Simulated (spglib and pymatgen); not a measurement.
```cif
data_Cl8La12Si12
_chemical_formula_sum 'La12 Si12 Cl8'
_space_group_name_H-M_alt 'C2/m'
_space_group_IT_number 12
_space_group_name_Hall '-C 2y'
_cell_length_a 18.15395
_cell_length_b 4.26389
_cell_length_c 10.65192
_cell_angle_alpha 90.000
_cell_angle_beta 97.976
_cell_angle_gamma 90.000
loop_
_space_group_symop_operation_xyz
  'x, y, z'
  '-x, -y, -z'
  '-x, y, -z'
  'x, -y, z'
  'x+1/2, y+1/2, z'
  '-x+1/2, -y+1/2, -z'
  '-x+1/2, y+1/2, -z'
  'x+1/2, -y+1/2, z'
loop_
_atom_site_label
_atom_site_type_symbol
_atom_site_symmetry_multiplicity
_atom_site_Wyckoff_symbol
_atom_site_fract_x
_atom_site_fract_y
_atom_site_fract_z
_atom_site_occupancy
La1 La 4 i 0.18013 0.50000 0.14868 1
La2 La 4 i 0.38396 0.00000 0.50962 1
La3 La 4 i 0.46424 0.00000 0.16919 1
Si1 Si 4 i 0.06398 0.00000 0.05126 1
Si2 Si 4 i 0.08804 0.00000 0.27712 1
Si3 Si 4 i 0.01837 0.00000 0.61128 1
Cl1 Cl 4 i 0.22652 0.00000 0.60819 1
Cl2 Cl 4 i 0.29664 0.00000 0.12632 1
```

### Question
Compute the powder pattern for Cu Kα1 radiation (λ = 1.54056 Å).

### Answer
Simulated powder pattern, Cu Kα1, λ = 1.54056 Å (kinematic, ideal powder, no thermal factors, no anomalous dispersion; the 30 strongest lines at most, above 1 %, up to 2θ = 90°):

| 2θ (°) | d (Å) | I/Imax (%) | hkl |
|---|---|---|---|
| 9.83 | 8.989 | 11 | (200) |
| 21.40 | 4.149 | 74 | (110) |
| 22.53 | 3.942 | 49 | (401) |
| 24.15 | 3.683 | 65 | (-4 0 2) |
| 25.31 | 3.516 | 71 | (003) |
| 25.62 | 3.474 | 25 | (310) |
| 27.65 | 3.224 | 23 | (311) |
| 29.61 | 3.015 | 25 | (-3 1 2) |
| 32.14 | 2.783 | 18 | (601) |
| 32.83 | 2.726 | 39 | (-1 1 3) |
| 33.91 | 2.641 | 87 | (113) |
| 34.55 | 2.594 | 100 | (511) |
| 35.15 | 2.551 | 89 | (-5 1 2) |
| 39.80 | 2.263 | 22 | (-8 0 1) |
| 42.03 | 2.148 | 25 | (404) |
| 42.36 | 2.132 | 44 | (020)+(-6 0 4) |
| 44.81 | 2.021 | 27 | (-4 0 5) |
| 48.50 | 1.875 | 13 | (421) |
| 49.35 | 1.845 | 19 | (-4 2 2) |
| 49.99 | 1.823 | 22 | (023) |
| 50.39 | 1.810 | 17 | (514) |
| 55.71 | 1.649 | 21 | (912)+(423) |
| 57.54 | 1.600 | 14 | (116) |
| 58.05 | 1.588 | 20 | (-9 1 4) |
| 59.52 | 1.552 | 13 | (-8 2 1) |
| 61.20 | 1.513 | 16 | (424) |
| 63.36 | 1.467 | 19 | (-4 2 5) |
| 71.68 | 1.315 | 13 | (13 1 0)+(-4 0 8) |
| 72.46 | 1.303 | 11 | (531) |
| 74.95 | 1.266 | 13 | (517) |

Structure: Materials Project mp-29559, relaxed with DFT. Analysis: spglib and pymatgen, 0.01 Å.
